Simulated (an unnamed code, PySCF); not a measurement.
Gas-phase reaction (SMILES): C=CCB(OC)OC + [H][H] (H2) → COBOC [dimethoxyborane] + C=CC [prop-1-ene]; hydrogen cleaves one B-C bond, a model of a ligand-exchange step.

Each molecule is optimised on its own at B3LYP-D3(BJ)/def2-TZVP (unnamed code), one conformer each, not searched for the lowest. Cores are frozen in the correlated levels unless marked. Spin-orbit coupling is left out. No relativistic terms. CBS marks a two-point X^-3 extrapolation of the correlation energy; Hartree-Fock from the larger set. [CCSD(T)-MP2]/basis is that difference in the basis named. Thermal terms are rigid-rotor harmonic-oscillator values from B3LYP-D3(BJ) frequencies (unnamed code or PySCF) at 298.15 K and 1 atm. 1 Eh = 627.5095 kcal/mol.

```
species      E, RI-MP2/CBS(cc-pVTZ,cc-pVQZ)+[CCSD(T)-MP2]/cc-pVTZ (unnamed code) (Eh)  E, PBE-D3(BJ)/def2-TZVPD (unnamed code + dftd3) (Eh)  H - E (Eh)  G - E (Eh)
-----------  ------------------------------------------------------------------  ----------------------------------------------  ----------  ----------
C=CCB(OC)OC                                                          -372.08787                                      -372.19579     0.17200     0.12393
[H][H] (H2)                                                            -1.17529                                        -1.16598     0.01336    -0.00144
COBOC                                                                -255.52801                                      -255.58856     0.10627     0.06790
C=CC                                                                 -117.74403                                      -117.78176     0.08449     0.05447
```

Task: Work out ΔE and ΔH, ΔG, ΔS and the equilibrium constant at 298.15 K at the first level, then ΔH at the second.

Result: 
1. ΔE = [(-255.52801) + (-117.74403)] - [(-372.08787) + (-1.17529)] = -0.00888 Eh = -5.6 kcal/mol at RI-MP2/CBS(cc-pVTZ,cc-pVQZ)+[CCSD(T)-MP2]/cc-pVTZ.
2. The terms H - E add up to 0.00540 Eh, so ΔH = (-0.00888 + (0.00540))×627.5095 = -2.2 kcal/mol.
3. The terms G - E add up to -0.00012 Eh, so ΔG = -5.6 kcal/mol, and ΔS = (0.00540 - (-0.00012))×627509.5/298.15 = 11.6 cal/(mol K).
4. log10 K = -ΔG/(RT ln 10) = 4.1, with RT ln 10 = 1.3642 kcal/mol.
5. At PBE-D3(BJ)/def2-TZVPD the same steps give ΔE = -5.4 and ΔH = -2.0 kcal/mol, a shift of +0.2 from the first level.
6. These values are not checked against measurement here, since the tables used lack a sound gas-phase enthalpy of formation for at least one species.
